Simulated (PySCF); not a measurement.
Gas-phase reaction: (H2SiO)3 + 3 SiOF2 + 2 SiH3F = 2 SiF(OH)3 + 6 SiHF

Computed with PySCF (xtb for GFN2) and rigid-rotor harmonic-oscillator thermochemistry at 1 bar. † marks an energy on the PBE0/def2-TZVP geometry and frequencies; other levels use their own. MP2 and CCSD(T) freeze the core. 6-31G* has spherical d functions here. All species are closed-shell singlets. (H2SiO)3, SiOF2, SiF(OH)3, SiHF: computed as isolated molecules; such fragments, hydroxides, amides, oligomers or adducts are transient or little studied in the gas. MP2 isn't extrapolated to the basis-set limit. CCSD(T) isn't extrapolated to the basis-set limit. Warning, point group unlike the PBE0 one: SiF(OH)3 (PBE/def2-SVP).

```tsv
level	ΔH°(298 K), kJ
CCSD(T)/def2-SVP†	?
GFN2-xTB	1437
HF/6-31G*	820
M06-2X/def2-TZVP†	859
MP2/def2-TZVPP†	978
PBE/def2-SVP	?
PBE/def2-TZVP†	?
PBE0/def2-SVP†	783
LDA/def2-TZVP†	910
ωB97M-V/def2-TZVP†	828
ωB97X-V/def2-TZVP†	?
```

Question: Fill in the missing entries.

Answer: 
- CCSD(T)/def2-SVP†, ΔH°(298 K), kJ: 762
- PBE/def2-SVP, ΔH°(298 K), kJ: 798
- PBE/def2-TZVP†, ΔH°(298 K), kJ: 847
- ωB97X-V/def2-TZVP†, ΔH°(298 K), kJ: 911
